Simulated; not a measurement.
The gradient vanishes at this geometry of [Ge(Me)3Cl]+ (point group Cs).

```xyz
14

C      0.6244    -1.6964     0.7480
Ge     0.5155    -0.0193    -0.2306
C     -1.7079    -0.0300    -0.9141
C      0.6678     1.7535     0.5543
Cl     1.3666    -0.1393    -2.1786
H      1.6652    -1.8005     1.0673
H     -0.0242    -1.6623     1.6224
H      0.3612    -2.5306     0.1008
H     -1.7493    -0.9810    -1.4327
H     -2.1454     0.0220     0.0786
H     -1.7301     0.8678    -1.5213
H      0.4331     2.5166    -0.1849
H      1.7094     1.8632     0.8694
H      0.0135     1.8365     1.4212
```
Charge +1, spin multiplicity 2.

Question: Minimum or saddle, according to B3LYP (VWN5)/def2-TZVP, unrestricted?

Answer: Minimum. Vibrational wavenumbers (cm⁻¹): 92, 110, 113, 118, 126, 160 (the lowest ones). At this point <S²> = 0.75.
